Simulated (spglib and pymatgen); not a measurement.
Nb₂Te₃: a form to analyse

An unreduced description of a crystal follows.

```
CELL_PARAMETERS angstrom
      1.76050    -1.85167     8.89524
     -5.87012     3.70334     8.89524
     -7.63062     1.85167     0.00000
ATOMIC_POSITIONS crystal
  Nb 0.04518 0.73315 0.00696
  Nb 0.96026 0.31062 0.76710
  Nb 0.70022 0.82286 0.48258
  Nb 0.61530 0.40033 0.24272
  Te 0.56363 0.65575 0.68021
  Te 0.35654 0.18961 0.40540
  Te 0.74507 0.19555 0.78205
  Te 0.09685 0.47773 0.56947
  Te 0.30394 0.94387 0.84428
  Te 0.91541 0.93793 0.46763
```

**Question.** Find the space group, the conventional cell and the occupied Wyckoff positions.

**Answer.** Monoclinic, point group 2/m, Pearson symbol mS20; the primitive cell holds 10 atoms. Sites, in one of the equivalent choices of origin:

Space group C2/m (No. 12); a = 15.2612 Å, b = 3.7033 Å, c = 10.6576 Å, α = 90.00°, β = 123.42°, γ = 90.00°

```
atom  site  symmetry       x       y       z
----  ----  --------  ------  ------  ------
Nb      4i         m  0.3336  0.0000  0.1187
Nb      4i         m  0.2439  0.0000  0.3739
Te      4i         m  0.0890  0.5000  0.3224
Te      4i         m  0.1288  0.0000  0.0436
Te      4i         m  0.1229  0.0000  0.6492
```

Coordinates from mp-570451 of the Materials Project (computed, not measured). By spglib and pymatgen, symprec 0.01 Å.
